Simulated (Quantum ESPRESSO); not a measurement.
KCaClF₂, space group P4/mmm (No. 123):

```yaml
crystal:
  lattice:
    - [4.47241, 0.00000, 0.00000]
    - [0.00000, 5.49389, 0.00000]
    - [0.00000, 0.00000, 4.47241]
  atoms:
    - { symbol: K, position: [0.50000, 0.50000, 0.50000] }
    - { symbol: Ca, position: [0.00000, 0.00000, 0.00000] }
    - { symbol: Cl, position: [0.00000, 0.50000, 0.00000] }
    - { symbol: F, position: [0.50000, 0.00000, 0.00000] }
    - { symbol: F, position: [0.00000, 0.00000, 0.50000] }
```
The cell was made here from a computed Materials Project entry: one of 3 F replaced by Cl, cell and atoms relaxed (PBE without dispersion, pw.x of a modified build of Quantum ESPRESSO, symmetry kept). The parent is KCaF3 in Pm-3m; whether this form has been observed was not checked. The swapped cell is a model, not a known phase. Stability against distortions was not tested.

```csv
site,Wyckoff letter,site symmetry
K,d,4/mmm
Ca,a,4/mmm
Cl,b,4/mmm
F,f,mmm
```

Cores are frozen. Against all-electron runs on small test molecules, this scheme's |Vzz| missed by +10 % on K, −3 to −9 % on Cl, −6 to +4 % (−29 % in KF) on F. Ca had no test against all-electron runs.

Where does symmetry force the field gradient to vanish or to be axial, and what does a PBE PAW density (pw.x of Quantum ESPRESSO, JTH datasets) with the all-electron reconstruction of Petrilli and co-workers give?


```tsv
site	by symmetry	Vzz (a.u.)	η_Q
K	axial, η = 0 (an axis of order 3 or more)	0.135	0.00
Ca	axial, η = 0 (an axis of order 3 or more)	0.522	0.00
Cl	axial, η = 0 (an axis of order 3 or more)	0.174	0.00
F	η is free	-0.171	0.59
```
